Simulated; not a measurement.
A run for the program: R-wB97X-V/def2-TZVPP on C5H6O (SMILES Cc1ccco1).

Input for the program:
```yaml
crystal:
  periodic: [false, false, false]
  atoms:
    - {symbol: C, position_ang: [-1.90214973, 0.18429356, -0.06910777]}
    - {symbol: C, position_ang: [-0.42788985, 0.04583452, -0.01639198]}
    - {symbol: C, position_ang: [0.40963972, -0.99978133, 0.20675453]}
    - {symbol: C, position_ang: [1.74502440, -0.48538393, 0.12659927]}
    - {symbol: C, position_ang: [1.62392669, 0.83604511, -0.13950624]}
    - {symbol: O, position_ang: [0.30629574, 1.17898980, -0.23037890]}
    - {symbol: H, position_ang: [-2.26181236, 0.89080689, 0.68299172]}
    - {symbol: H, position_ang: [-2.23238888, 0.54546494, -1.04618150]}
    - {symbol: H, position_ang: [-2.36976049, -0.78168863, 0.11585693]}
    - {symbol: H, position_ang: [0.11393850, -2.01625264, 0.40487318]}
    - {symbol: H, position_ang: [2.66471146, -1.03134555, 0.25127945]}
    - {symbol: H, position_ang: [2.33046481, 1.63301725, -0.28678866]}
basis:
  gaussian:
    orbitals: def2-TZVPP
hamiltonian:
  xc: {name: wB97X-V}
scf: {lower_state_search: off}
```

Program output:

```
WARN dft: RAYON_NUM_THREADS=6 ignored (pool sized by the plan → 6); use --threads N
Functional definition: wB97X-V
these checks for a lower state are left out or cut short: stability, starts, cluster_reference, orbital_swaps, neighbouring_geometries, increment
integrals: 0.26 GiB planned
1405 factors; their error is unknown
integrals: 0.30 GiB planned
348 factors; integrals over basis functions are off by at most 9.3e-6 eV
mean field: 2.32 GiB planned
mean field evaluation 1: about -7325.4278 eV, gradient 4.5e1 eV
mean field evaluation 2: about -7328.0556 eV, gradient 3.0e1 eV
mean field evaluation 4: about -7329.8665 eV, gradient 1.9e0 eV
mean field evaluation 8: about -7329.8860 eV, gradient 1.3e-1 eV
mean field evaluation 16: about -7329.8754 eV, gradient 5.7e-4 eV
mean field -7329.87536088 eV, -269.3679511442 hartree, gradient 9.6e-6 eV, S^2 0.000000; 0 other end points of the search recorded, 0 dependent functions left out
reference -7329.87535887 eV, -269.3679510703 hartree; 22, 22 occupied and 248, 248 virtual orbitals, 1405 factors
Total energy: -7329.87535887 eV, -269.3679510703 hartree
Checks for a lower state left out: stability, starts, cluster_reference, orbital_swaps, neighbouring_geometries, increment
```

The run converged.

Cost: roughly 13 core-seconds.
